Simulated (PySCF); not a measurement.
Gas-phase reaction: GaH₃.NH₃ + 2 GaF₃ + N₂ = 3 GaNH₂ + 6 F

Energies from PySCF, thermal terms from the rigid-rotor harmonic-oscillator model, ideal gas at 1 bar. † marks an energy on the PBE0/def2-TZVP geometry and frequencies; other levels use their own. CCSD(T) freezes the core. 6-31G* has spherical d functions here. Open shells (unrestricted): F (multiplicity 2, electronic degeneracy 6); the rest are closed-shell singlets. Spin-orbit splitting is ignored; it lowers the true energy and changes the entropy of F. B3LYP is the form with VWN-RPA correlation. Ga: all electrons, no relativistic terms. Adducts (GaH₃.NH₃) have no counterpoise correction, and HF, PBE, BLYP, B3LYP and PBE0 lack dispersion. GaH₃.NH₃, GaNH₂: computed as isolated molecules; such fragments, hydroxides, amides, oligomers or adducts are transient or little studied in the gas. CCSD(T) isn't extrapolated to the basis-set limit; its ΔH°(298 K) is 2466.6 kJ in def2-SVP and 2515.1 kJ in def2-TZVPP. The harmonic model lacks anharmonicity and excited electronic states, which grow with temperature; levels with a mode under 35 cm⁻¹ are left out. Soft modes under 120 cm⁻¹ make the harmonic entropy rough for GaH₃.NH₃.

```json
[
 {"level": "B3LYP/6-31G*", "ΔE electronic, kJ": "2443", "ΔH°(298 K), kJ": "2440", "ΔS°(298 K), J/K": "658", "ΔG°(600 K), kJ": "2043"},
 {"level": "CCSD(T)/def2-TZVPP†", "ΔE electronic, kJ": "2517", "ΔH°(298 K), kJ": "2515", "ΔS°(298 K), J/K": "657", "ΔG°(600 K), kJ": "2118"},
 {"level": "HF/6-31G*", "ΔE electronic, kJ": "1813", "ΔH°(298 K), kJ": "1811", "ΔS°(298 K), J/K": "658", "ΔG°(600 K), kJ": "1413"},
 {"level": "M06-2X/def2-TZVP†", "ΔE electronic, kJ": "2536", "ΔH°(298 K), kJ": "2534", "ΔS°(298 K), J/K": "657", "ΔG°(600 K), kJ": "2137"},
 {"level": "PBE0/def2-QZVP†", "ΔE electronic, kJ": "2440", "ΔH°(298 K), kJ": "2438", "ΔS°(298 K), J/K": "657", "ΔG°(600 K), kJ": "2042"},
 {"level": "r2SCAN/def2-TZVP†", "ΔE electronic, kJ": "2529", "ΔH°(298 K), kJ": "2527", "ΔS°(298 K), J/K": "657", "ΔG°(600 K), kJ": "2130"},
 {"level": "LDA/def2-TZVP†", "ΔE electronic, kJ": "2938", "ΔH°(298 K), kJ": "2936", "ΔS°(298 K), J/K": "657", "ΔG°(600 K), kJ": "2539"},
 {"level": "ωB97X-V/def2-TZVP†", "ΔE electronic, kJ": "2542", "ΔH°(298 K), kJ": "2540", "ΔS°(298 K), J/K": "657", "ΔG°(600 K), kJ": "2143"}
]
```
ΔH° is lowest at HF/6-31G* and highest at LDA/def2-TZVP†. No reference value is set beside these.
